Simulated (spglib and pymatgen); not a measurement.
```cif
data_Nb2O8V2
_chemical_formula_sum 'Nb2 V2 O8'
_space_group_name_H-M_alt 'I-4m2'
_space_group_IT_number 119
_space_group_name_Hall 'I -4 -2'
_cell_length_a 3.94954
_cell_length_b 3.94954
_cell_length_c 9.90001
_cell_angle_alpha 90.000
_cell_angle_beta 90.000
_cell_angle_gamma 90.000
loop_
_atom_site_label
_atom_site_type_symbol
_atom_site_symmetry_multiplicity
_atom_site_Wyckoff_symbol
_atom_site_fract_x
_atom_site_fract_y
_atom_site_fract_z
_atom_site_occupancy
Nb1 Nb 2 d 0.50000 0.00000 0.25000 1
V1 V 2 a 0.00000 0.00000 0.00000 1
O1 O 4 e 0.00000 0.00000 0.21382 1
O2 O 4 f 0.50000 0.00000 0.04486 1
```

Question: What layers does a cut along (001) meet, and what is the surface unit cell?

Answer: Surface mesh 3.950 Å × 3.950 Å, angle 90.0°, area 15.60 Å². The stacking repeats (up to a lateral shift) every 4.950 Å. Layers (atoms within 0.1 Å grouped), per mesh:

| layer | height (Å) | atoms | gap to next (Å) |
|---|---|---|---|
| 1 | 0.00 | O | 0.36 |
| 2 | 0.36 | Nb | 0.36 |
| 3 | 0.72 | O | 1.67 |
| 4 | 2.39 | O | 0.44 |
| 5 | 2.83 | V | 0.44 |
| 6 | 3.28 | O | 1.67 |

The structure is the DFT-relaxed one (GGA, GGA+U or r2SCAN) of Materials Project entry mp-754611. Worked out with spglib and pymatgen to 0.01 Å.
